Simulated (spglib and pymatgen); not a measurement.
Given:

```yaml
crystal:
  lattice:
    - [10.00444, 0.00000, 0.00000]
    - [-5.00222, 8.66410, 0.00000]
    - [0.00000, 0.00000, 5.72477]
  atoms:
    - { symbol: Gd, position: [0.35700, 0.12650, 0.25010] }
    - { symbol: Gd, position: [0.64300, 0.87350, 0.75010] }
    - { symbol: Gd, position: [0.76950, 0.64300, 0.25010] }
    - { symbol: Gd, position: [0.23050, 0.35700, 0.75010] }
    - { symbol: Gd, position: [0.87350, 0.23050, 0.25010] }
    - { symbol: Gd, position: [0.12650, 0.76950, 0.75010] }
    - { symbol: Si, position: [0.33333, 0.66667, 0.16280] }
    - { symbol: Si, position: [0.66667, 0.33333, 0.66280] }
    - { symbol: Cu, position: [0.00000, 0.00000, 0.28600] }
    - { symbol: Cu, position: [0.00000, 0.00000, 0.78600] }
    - { symbol: S, position: [0.33333, 0.66667, 0.53150] }
    - { symbol: S, position: [0.66667, 0.33333, 0.03150] }
    - { symbol: S, position: [0.52350, 0.41480, 0.51570] }
    - { symbol: S, position: [0.47650, 0.58520, 0.01570] }
    - { symbol: S, position: [0.89130, 0.47650, 0.51570] }
    - { symbol: S, position: [0.10870, 0.52350, 0.01570] }
    - { symbol: S, position: [0.58520, 0.10870, 0.51570] }
    - { symbol: S, position: [0.41480, 0.89130, 0.01570] }
    - { symbol: S, position: [0.25570, 0.09070, 0.76940] }
    - { symbol: S, position: [0.74430, 0.90930, 0.26940] }
    - { symbol: S, position: [0.83500, 0.74430, 0.76940] }
    - { symbol: S, position: [0.16500, 0.25570, 0.26940] }
    - { symbol: S, position: [0.90930, 0.16500, 0.76940] }
    - { symbol: S, position: [0.09070, 0.83500, 0.26940] }
```

### Question
Find the space group, the conventional cell and the occupied Wyckoff positions.

### Answer
Hexagonal, point group 6, Pearson symbol hP24; the primitive cell holds 24 atoms. Sites, in one of the equivalent choices of origin:

Space group P6₃ (No. 173); a = b = 10.004 Å, c = 5.725 Å, α = β = 90.00°, γ = 120.00°

| atom | site | symmetry | x | y | z |
|---|---|---|---|---|---|
| Gd | 6c | 1 | 0.3570 | 0.1265 | 0.2501 |
| Si | 2b | 3.. | 0.3333 | 0.6667 | 0.1628 |
| Cu | 2a | 3.. | 0.0000 | 0.0000 | 0.2860 |
| S | 2b | 3.. | 0.6667 | 0.3333 | 0.0315 |
| S | 6c | 1 | 0.1087 | 0.5235 | 0.0157 |
| S | 6c | 1 | 0.1650 | 0.2557 | 0.2694 |

The structure is the DFT-relaxed one (GGA, GGA+U or r2SCAN) of Materials Project entry mp-1191406. Analysis: spglib and pymatgen, 0.01 Å.
